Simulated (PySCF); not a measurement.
Ligand exchange on a metal centre used in film growth or etching (Ta F-CH3). Gas-phase values, no solvent.

The numbers are results of B3LYP-D3(BJ)/def2-TZVP // PBE-D3(BJ)/def2-SVP in PySCF 2.14.0, not measurements. All candidates: neutral, multiplicity 1. B3LYP has the VWN-RPA correlation part, as in Gaussian. 

```yaml
dipole_moment: 0.00 D
HOMO–LUMO gap: 8.88 eV
LUMO: -3.07 eV
```

Task: Identify which member has these values.
A. [Ta(F)2(CH3)3]
B. [Ta(F)5]
C. [Ta(F)(CH3)4]
D. [Ta(CH3)5]

Result: B, [Ta(F)5]. The others give [Ta(CH3)5]: 1.32 D, 5.20 eV, -1.76 eV; [Ta(F)(CH3)4]: 0.44 D, 5.03 eV, -2.24 eV; [Ta(F)2(CH3)3]: 0.97 D, 5.44 eV, -2.26 eV
